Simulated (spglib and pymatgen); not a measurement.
BaH$_{2}$O$_{2}$: one structure

Space group P2₁/c (No. 14); a = 6.781 Å, b = 7.868 Å, c = 11.082 Å, α = γ = 90.00°, β = 122.37°

```csv
atom,site,symmetry,x,y,z
Ba,4e,1,0.3566,0.8557,0.1050
Ba,4e,1,0.0362,0.0484,0.3181
H,4e,1,0.4277,0.4576,0.1165
H,4e,1,0.1977,0.3503,0.4770
H,4e,1,0.1834,0.2728,0.1198
H,4e,1,0.5383,0.2380,0.0930
O,4e,1,0.2970,0.5051,0.1191
O,4e,1,0.2649,0.3607,0.4175
O,4e,1,0.1144,0.1600,0.1062
O,4e,1,0.6851,0.2954,0.1589
```

Primitive lattice vectors (Å):
```
 6.7809   0.0000   0.0000
 0.0000   7.8680   0.0000
-5.9331   0.0000   9.3605
```

Task: Compute the reciprocal basis b1, b2, b3 (a_i·b_j = 2π δ_ij).

Result: rows in 1/Å:
```
0.9266  0.0000  0.5873
0.0000  0.7986  0.0000
0.0000  0.0000  0.6712
```

Zone volume 0.4967 Å⁻³.

Task: How many irreducible k-points remain of a Γ-centred 8×6×5 mesh, with time reversal?

Result: 84 of 240.

Coordinates from mp-626973 of the Materials Project (computed, not measured). Analysis: spglib and pymatgen, 0.01 Å.
